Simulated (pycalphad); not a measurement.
An equivalent pycalphad script:

```python
from pycalphad import Database, equilibrium, calculate, variables as v
import numpy as np
db = Database('COST507.tdb')
comps = ['CR', 'AL', 'VA']
phases = ['AL11CR2', 'AL13CR2', 'AL4CR', 'AL8CR5_H', 'AL8CR5_L', 'AL9CR4_H', 'AL9CR4_L', 'ALCR2', 'BCC_A2', 'FCC_A1', 'LIQUID']
eq = equilibrium(db, comps, phases, {v.X('AL'): 0.0043, v.T: np.arange(2350, 499, -50), v.P: 101325, v.N: 1}, output=['HM', 'SM'])
```

All values are pycalphad results on the COST 507 light-alloy database (1999) (1 atm), not direct measurements. The database dates from 1999; later assessments differ in places, in temperatures and in the compounds included. Amounts are mole fractions of atoms. Diffusion is slow at the low end, where real alloys seldom reach equilibrium.

Results at three of the temperatures:

```
T = 2200.00 K, P = 101325 Pa, N = 1 mol of atoms
G = -125372 J/mol, H = 93357 J/mol, S = 99.42 J/(mol K)  (SER reference)
chemical potentials (J/mol): Cr -124766, Al -265708
phase             fraction      x(Cr)      x(Al)
LIQUID              1.0000     0.9957     0.0043
```

```
T = 1850.00 K, P = 101325 Pa, N = 1 mol of atoms
G = -95421 J/mol, H = 53079 J/mol, S = 80.27 J/(mol K)  (SER reference)
chemical potentials (J/mol): Cr -94871, Al -222793
phase             fraction      x(Cr)      x(Al)
BCC_A2              1.0000     0.9957     0.0043
```

```
T = 1250.00 K, P = 101325 Pa, N = 1 mol of atoms
G = -52150 J/mol, H = 27622 J/mol, S = 63.82 J/(mol K)  (SER reference)
chemical potentials (J/mol): Cr -51714, Al -153019
phase             fraction      x(Cr)      x(Al)
BCC_A2              1.0000     0.9957     0.0043
```

Changes of the phase set, refined by bisection:

```csv
T (°C),phases above,phases below
1907.5,liquid,bcc + liquid
1907.4,bcc + liquid,bcc
```

BCC_A2 is bcc.
